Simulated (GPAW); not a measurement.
Band structure of SrAl2 (P1, 6 atoms in the cell).

```xyz
6
Lattice="0.0000 4.1287 4.1287 4.1287 0.0000 4.1287 4.1287 4.1287 0.0000" Properties=species:S:1:pos:R:3 pbc="T T T"
Sr     0.0285    -0.0265     0.0322
Sr     2.0380     2.0293     2.0912
Al     5.1299     5.1661     5.1954
Al     5.1722     3.1149     3.0309
Al     3.1322     3.1413     5.1813
Al     3.0785     5.1543     3.0484
```

Level of theory: LDA (Perdew-Wang 92), GPAW PAW datasets LDA (gpaw-data 1.0.1) (plane waves; GPAW).

Settings: mode = pw; ecut = 550 eV; xc = LDA; kpts = 4 4 4; mesh shift (steps) = 0 0 0; occupations.name = fermi-dirac; occupations.width = 0.05 eV; nbands = -12; symmetry.symmorphic = false; symmetry.tolerance = 0.0005; maxiter = 150; bandpath_npoints = 40.

The starting cell comes from a database of computed structures (which also holds hypothetical and non-ambient phases and stackings), without a prior relaxation at this level. Its atoms were displaced at random from the sites of space group no. 227.

Levels in eV from the Fermi level, bands 12 to 19:
```json
[
 {"point": "Γ", "12": "-2.28", "13": "-2.27", "14": "-1.47", "15": "-1.47", "16": "-1.45", "17": "-1.01", "18": "-1.00", "19": "1.42"},
 {"point": "X", "12": "-3.05", "13": "-2.26", "14": "-2.25", "15": "0.92", "16": "1.00", "17": "1.58", "18": "1.64", "19": "1.73"},
 {"point": "W", "12": "-3.72", "13": "-0.84", "14": "-0.83", "15": "-0.58", "16": "-0.54", "17": "1.37", "18": "1.45", "19": "2.55"},
 {"point": "K", "12": "-3.19", "13": "-1.93", "14": "-0.83", "15": "-0.02", "16": "0.13", "17": "0.90", "18": "1.44", "19": "2.35"},
 {"point": "L", "12": "-3.11", "13": "-2.47", "14": "-0.89", "15": "-0.88", "16": "0.92", "17": "0.96", "18": "1.05", "19": "2.43"},
 {"point": "U", "12": "-3.17", "13": "-1.93", "14": "-0.83", "15": "-0.02", "16": "0.12", "17": "0.89", "18": "1.44", "19": "2.34"}
]
```

Bands cross the Fermi level along this path, so the cell is metallic at this level.
